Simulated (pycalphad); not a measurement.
## Phase fractions of Cu-70.3Al-10.7Mg (at.%)

Source of the numbers: pycalphad with the COST 507 light-alloy database (1999); pressure 1 atm. The database dates from 1999; later assessments differ in places, in temperatures and in the compounds included. Amounts are mole fractions of atoms. Diffusion is slow at the low end, where real alloys seldom reach equilibrium.

```json
[
 {"T (K)": "800", "liquid": "1.000", "SPHASE": "-", "fcc": "-", "ALCU_THETA": "-"},
 {"T (K)": "750", "liquid": "-", "SPHASE": "0.392", "fcc": "0.344", "ALCU_THETA": "0.264"},
 {"T (K)": "700", "liquid": "-", "SPHASE": "0.403", "fcc": "0.334", "ALCU_THETA": "0.262"},
 {"T (K)": "650", "liquid": "-", "SPHASE": "0.412", "fcc": "0.329", "ALCU_THETA": "0.259"},
 {"T (K)": "600", "liquid": "-", "SPHASE": "0.417", "fcc": "0.327", "ALCU_THETA": "0.256"},
 {"T (K)": "550", "liquid": "-", "SPHASE": "0.422", "fcc": "0.325", "ALCU_THETA": "0.253"},
 {"T (K)": "500", "liquid": "-", "SPHASE": "0.424", "fcc": "0.324", "ALCU_THETA": "0.252"},
 {"T (K)": "450", "liquid": "-", "SPHASE": "0.426", "fcc": "0.323", "ALCU_THETA": "0.250"},
 {"T (K)": "400", "liquid": "-", "SPHASE": "0.427", "fcc": "0.323", "ALCU_THETA": "0.250"},
 {"T (K)": "350", "liquid": "-", "SPHASE": "0.428", "fcc": "0.323", "ALCU_THETA": "0.249"}
]
```

Database names, with the compositions (at.%) that they take in these runs: SPHASE: Al 50 Cu 25 Mg 25; ALCU_THETA: Al 67 Cu 32.
